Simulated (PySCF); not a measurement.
Gas-phase reaction: TeF4 + H2 ⇌ H2Te + 4 F

Computed with PySCF and rigid-rotor harmonic-oscillator thermochemistry at 1 bar. † marks an energy on the PBE0/def2-TZVP geometry and frequencies; other levels use their own. CCSD(T) freezes the core. Open shells (unrestricted): F (multiplicity 2, electronic degeneracy 6); the rest are closed-shell singlets. Spin-orbit splitting is ignored; it lowers the true energy and changes the entropy of F. Te: scalar-relativistic def2 core potential, no spin-orbit coupling. CCSD(T) isn't extrapolated to the basis-set limit; its ΔH°(298 K) is 1086.5 kJ in def2-SVP and 1261.3 kJ in def2-TZVPP. The harmonic model lacks anharmonicity and excited electronic states, which grow with temperature; levels with a mode under 35 cm⁻¹ are left out.

| level | ΔE electronic, kJ | ΔH°(298 K), kJ | ΔS°(298 K), J/K | ΔG°(800 K), kJ |
|---|---|---|---|---|
| CCSD(T)/def2-SVP† | 1096 | 1086 | 412 | 758 |
| CCSD(T)/def2-TZVPP† | 1271 | 1261 | 412 | 933 |
| M06-2X/def2-TZVP† | 1358 | 1348 | 412 | 1019 |
| PBE/def2-SVP | 1374 | 1364 | 404 | 1042 |
| PBE0/def2-QZVP† | 1335 | 1325 | 412 | 997 |
| ωB97M-V/def2-TZVP† | 1342 | 1332 | 412 | 1003 |
| ωB97X-V/def2-TZVP† | 1345 | 1335 | 412 | 1006 |
ΔH° is lowest at CCSD(T)/def2-SVP† and highest at PBE/def2-SVP. No reference value is set beside these.
